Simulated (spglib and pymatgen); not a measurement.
Space group P-1 (No. 2); a = 8.0999 Å, b = 8.2203 Å, c = 9.2816 Å, α = 64.92°, β = 75.56°, γ = 65.54°

| atom | site | symmetry | x | y | z |
|---|---|---|---|---|---|
| Tl | 2i | 1 | 0.3041 | 0.1462 | 0.1358 |
| Ag | 2i | 1 | 0.1098 | 0.7560 | 0.0873 |
| As | 2i | 1 | 0.1107 | 0.0454 | 0.6271 |
| As | 2i | 1 | 0.5507 | 0.3834 | 0.1915 |
| Pb | 2i | 1 | 0.2486 | 0.4595 | 0.5927 |
| S | 2i | 1 | 0.8166 | 0.4347 | 0.0917 |
| S | 2i | 1 | 0.1309 | 0.3084 | 0.4105 |
| S | 2i | 1 | 0.2122 | 0.0803 | 0.8168 |
| S | 2i | 1 | 0.6319 | 0.1779 | 0.4510 |
| S | 2i | 1 | 0.3781 | 0.6511 | 0.2474 |

**Question.** Generate every atomic position in the conventional cell.

**Answer.** 20 atoms, in fractional coordinates:

```
atom       x       y       z
----  ------  ------  ------
Tl    0.3041  0.1462  0.1358
Tl    0.6959  0.8538  0.8642
Ag    0.1098  0.7560  0.0873
Ag    0.8902  0.2440  0.9127
As    0.1107  0.0454  0.6271
As    0.8893  0.9546  0.3729
As    0.4493  0.6166  0.8085
As    0.5507  0.3834  0.1915
Pb    0.2486  0.4595  0.5927
Pb    0.7514  0.5405  0.4073
S     0.1834  0.5653  0.9083
S     0.8166  0.4347  0.0917
S     0.1309  0.3084  0.4105
S     0.8691  0.6916  0.5895
S     0.2122  0.0803  0.8168
S     0.7878  0.9197  0.1832
S     0.3681  0.8221  0.5490
S     0.6319  0.1779  0.4510
S     0.3781  0.6511  0.2474
S     0.6219  0.3489  0.7526
```

Coordinates from mp-677611 of the Materials Project (computed, not measured). By spglib and pymatgen, symprec 0.01 Å.
